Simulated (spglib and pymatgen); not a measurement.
# BaGe3Pt: a form to analyse

The cell below is in an arbitrary setting: basis, origin, orientation and order of atoms are not standard.

```
CELL_PARAMETERS angstrom
     -3.26342    -2.18399     2.39522
      3.10024    -3.09525     1.40169
      0.97703     0.27903     6.00207
ATOMIC_POSITIONS crystal
  Ba 0.57840 0.49030 0.19857
  Ge 0.33208 0.74398 0.69121
  Ge 0.97740 0.88930 0.40057
  Ge 0.83208 0.24398 0.69121
  Pt 0.22677 0.13867 0.90183
```

Problem. Determine the space group and list the independent atoms.

Solution. Tetragonal, point group 4mm, Pearson symbol tI10; the primitive cell holds 5 atoms. Sites, in one of the equivalent choices of origin:

Space group I4mm (No. 107); a = 4.600 Å, b = 4.600 Å, c = 10.292 Å, α = 90.00°, β = 90.00°, γ = 90.00°

```csv
atom,site,symmetry,x,y,z
Ba,2a,4mm,0.0000,0.0000,0.9999
Ge,4b,2mm.,0.0000,0.5000,0.2462
Ge,2a,4mm,0.0000,0.0000,0.6009
Pt,2a,4mm,0.0000,0.0000,0.3515
```

The structure is the DFT-relaxed one (GGA, GGA+U or r2SCAN) of Materials Project entry mp-22346. Worked out with spglib and pymatgen to 0.01 Å.
